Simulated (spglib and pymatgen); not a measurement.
The cell below is in an arbitrary setting: basis, origin, orientation and order of atoms are not standard.

```
CELL_PARAMETERS angstrom
      0.00000     0.00000     7.30722
     -2.22205     3.84869     0.00000
     -4.44409     0.00000     0.00000
ATOMIC_POSITIONS crystal
  Be 0.04660 0.91357 0.67469
  Be 0.29660 0.08365 0.33451
  Be 0.29660 0.08365 0.84477
  Be 0.79660 0.74348 0.01486
  Be 0.54660 0.91357 0.67469
  Be 0.29660 0.57340 0.84477
  Be 0.79660 0.74348 0.50460
  Be 0.79660 0.25374 0.50460
  W  0.10987 0.58024 0.34135
  W  0.48333 0.58024 0.34135
  W  0.98333 0.24690 0.00802
  W  0.60987 0.24690 0.00802
```

Question: Reduce this cell to its standard setting and name the space group.

Answer: Hexagonal, point group 6/mmm, Pearson symbol hP12; the primitive cell holds 12 atoms. Sites, in one of the equivalent choices of origin:

Space group P6₃/mmc (No. 194); a = 4.444 Å, b = 4.444 Å, c = 7.307 Å, α = 90.00°, β = 90.00°, γ = 120.00°

```json
[
 {"atom": "Be", "site": "2a", "symmetry": "-3m.", "x": "0.0000", "y": "0.0000", "z": "0.0000"},
 {"atom": "Be", "site": "6h", "symmetry": "mm2", "x": "0.3402", "y": "0.1701", "z": "0.2500"},
 {"atom": "W", "site": "4f", "symmetry": "3m.", "x": "0.3333", "y": "0.6667", "z": "0.0633"}
]
```

Structure: Materials Project mp-11282, relaxed with DFT. (spglib and pymatgen; tolerance 0.01 Å.)
